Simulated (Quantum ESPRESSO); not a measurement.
```yaml
crystal:
  lattice:
    - [0.00000, 6.66883, 6.66883]
    - [6.66883, 0.00000, 6.66883]
    - [6.66883, 6.66883, 0.00000]
  atoms:
    - { symbol: Cs, position: [0.75000, 0.75000, 0.75000] }
    - { symbol: Cs, position: [0.25000, 0.25000, 0.25000] }
    - { symbol: Cs, position: [0.50000, 0.50000, 0.50000] }
    - { symbol: Y, position: [0.00000, 0.00000, 0.00000] }
    - { symbol: I, position: [0.77288, 0.22712, 0.22712] }
    - { symbol: I, position: [0.22712, 0.77288, 0.77288] }
    - { symbol: I, position: [0.22712, 0.77288, 0.22712] }
    - { symbol: I, position: [0.77288, 0.22712, 0.77288] }
    - { symbol: I, position: [0.22712, 0.22712, 0.77288] }
    - { symbol: I, position: [0.77288, 0.77288, 0.22712] }
```
The geometry is a computed Materials Project entry, not a measured one. It is Cs3YI6 in Fm-3m; whether this form has been observed was not checked. Stability against distortions was not tested. The run has no spin polarisation.

A lattice sum over point charges, one formal value an element (Cs +1, Y +3, I -1), with no Sternheimer factor, costs far less than a self-consistent run. Taken along the main axis of each site's self-consistent tensor, it gives:

```
site                         V along that axis, point charges (a.u.)
---------------------------  ---------------------------------------
I (atoms 5, 6, 7, 8, 9, 10)                                    0.027
```

Question: How do the values of a PBE PAW density (pw.x of a modified build of Quantum ESPRESSO, JTH datasets) with the all-electron reconstruction of Petrilli and co-workers compare?

Answer: 
```csv
site,"Vzz, PAW (a.u.)",PAW over point charges
I,1.395,51
```
  Cores are frozen. I had no test against all-electron runs. Spin–orbit coupling is left out, a limit on I.
